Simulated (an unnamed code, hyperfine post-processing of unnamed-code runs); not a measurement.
# A contact shift by hand: 23Na in NaLi2MnPCO7

A spin-polarised calculation (DFT, PBEsol+U, plane-wave PAW, default files (PAW set soft_2), collinear spin, scalar-relativistic; the unnamed code) with all Mn moments parallel (S = 2.5 each) puts a spin density ρ↑ − ρ↓ of 0.02881 e/Å³, counted along the moments, at one Na nucleus (4 Mn through links of 121° (2), 162° (1) and 173° (1)). Take g = 2, spin-only moments and Θ = 0 K (a pure Curie law); γ/2π of 23Na is 11.2688 MHz/T.

**Task.** Find the contact field, the hyperfine constant and the contact shift at 330 K and 250 K, supposing that the crystal is a paramagnet with these local moments at both.

1. A spin density ρ_s carries a moment density μB ρ_s, and the contact field is B_c = (2μ₀/3) μB ρ_s. For 1 e/Å³ that is 7.769 T, so B_c = 0.2238 T.

2. With H = A S·I summed over the ions, A = γB_c/(2πS) = 11.2688 × 0.2238 / 2.5 = 1.01 MHz.

3. In a field B0 the paramagnet reaches only a fraction of saturation, M/M_sat = g μB (S + 1) B0 / [3 k_B (T − Θ)]. At 330 K this is 4.7495e-03 per tesla, or 1.12 % at 2.35 T.

4. The shift is that fraction of B_c over B0, so B0 drops out: δ = 0.2238 × 4.7495e-03 × 10⁶ = 1060 ppm at 330 K.

5. At 250 K it scales by (330 − Θ)/(250 − Θ) = 1.320, to 1400 ppm.

6. The sign says that the spin at the nucleus is parallel to the Mn moments, as where half-filled orbitals delocalise onto the site. Over this level and the 1 other of the session's ladder with the same moment and an open gap (any hybrids aside), the field runs from 0.224 to 0.292 T. Orbital and pseudocontact parts are not included.

Wall times in the study that this comes from, which may hold more runs than are used here (unnamed code, NaLi2MnPCO7, 26 atoms, cutoff 420 eV), all on 8 threads of Arm Neoverse V2, shared host:

| run | level | k-mesh | runs | wall time |
| --- | --- | --- | --- | --- |
| relaxation of atoms and fields at the nuclei | PBEsol+U, spin-polarised | 4×3×2 | 1 | 80 s |
| SCF and fields at the nuclei | PBEsol+U, spin-polarised | 4×3×3 | 3 | 39 to 40 s each |
| SCF and fields at the nuclei | PBEsol, spin-polarised | 4×3×3 | 1 | 43 s |

[Hosts, paths, dates, database ids (printed as entryN), source tags and the programs' standing remarks are cut or masked in the printed files.]
